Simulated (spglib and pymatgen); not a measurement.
Space group Fm-3m (No. 225); a = 10.3287 Å, b = 10.3287 Å, c = 10.3287 Å, α = 90.00°, β = 90.00°, γ = 90.00°

| atom | site | symmetry | x | y | z |
|---|---|---|---|---|---|
| Rb | 8c | -43m | 0.2500 | 0.2500 | 0.2500 |
| Na | 4b | m-3m | 0.5000 | 0.5000 | 0.5000 |
| V | 4a | m-3m | 0.0000 | 0.0000 | 0.0000 |
| Cl | 24e | 4m.m | 0.0000 | 0.0000 | 0.2317 |

Q: How many optical modes are there at Γ, of which symmetry, and which show in IR and Raman spectra?

A: Point group m-3m, 10 atoms in the primitive cell, 30 modes. Γ = A1g + Eg + T1g + 2T2g + 5T1u + T2u. Acoustic: T1u. IR active: 4T1u. Raman active: A1g + Eg + 2T2g. Silent: T1g + T2u. (Labels as in phonopy's character tables, standard setting.)

Q: State what symmetry allows for the dielectric, piezoelectric and elastic tensors.

A: 
- Point group = m-3m
- Centre of inversion = yes
- Chiral (Sohncke) group = no
- Spontaneous polarisation = forbidden
- Dielectric tensor = 1 independent; non-zero ε11, ε22, ε33
- Piezoelectric tensor = all zero
- Elastic tensor = 3 independent; non-zero C11, C12, C13, C22, C23, C33, C44, C55, C66

(Cartesian frame: a along x, b in the xy plane; Voigt indices.)

The structure is the DFT-relaxed one (GGA, GGA+U or r2SCAN) of Materials Project entry mp-1206768. Worked out with spglib and pymatgen to 0.01 Å.
